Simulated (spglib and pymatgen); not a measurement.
```
CuTeBr
1.0
    0.00000    11.44593    11.61729
    2.58340     0.00000    11.61729
    2.58340    11.44593     0.00000
Cu Te Br
8 8 8
Direct
  0.00000   0.00000   0.00000
  0.25000   0.25000   0.25000
  0.50000   0.50000   0.50000
  0.75000   0.75000   0.75000
  0.86421   0.13579   0.86421
  0.13579   0.86421   0.13579
  0.38579   0.11421   0.38579
  0.11421   0.38579   0.11421
  0.73931   0.65625   0.14677
  0.65625   0.73931   0.45767
  0.45767   0.14677   0.65625
  0.14677   0.45767   0.73931
  0.51069   0.59375   0.10323
  0.59375   0.51069   0.79233
  0.79233   0.10323   0.59375
  0.10323   0.79233   0.51069
  0.88123   0.24789   0.25117
  0.24789   0.88123   0.61971
  0.61971   0.25117   0.24789
  0.25117   0.61971   0.88123
  0.36877   0.00211   0.99883
  0.00211   0.36877   0.63029
  0.63029   0.99883   0.00211
  0.99883   0.63029   0.36877
```

### Question
Compute the reciprocal basis b1, b2, b3 (a_i·b_j = 2π δ_ij).

### Answer
rows in 1/Å:
```
-1.2161   0.2745   0.2704
 1.2161  -0.2745   0.2704
 1.2161   0.2745  -0.2704
```

Zone volume 0.3610 Å⁻³.

### Question
Reduce the Γ-centred 6×6×6 Monkhorst–Pack mesh by symmetry and time reversal: how many points are left?

### Answer
46 of 216.

Coordinates from mp-568778 of the Materials Project (computed, not measured). Analysis: spglib and pymatgen, 0.01 Å.
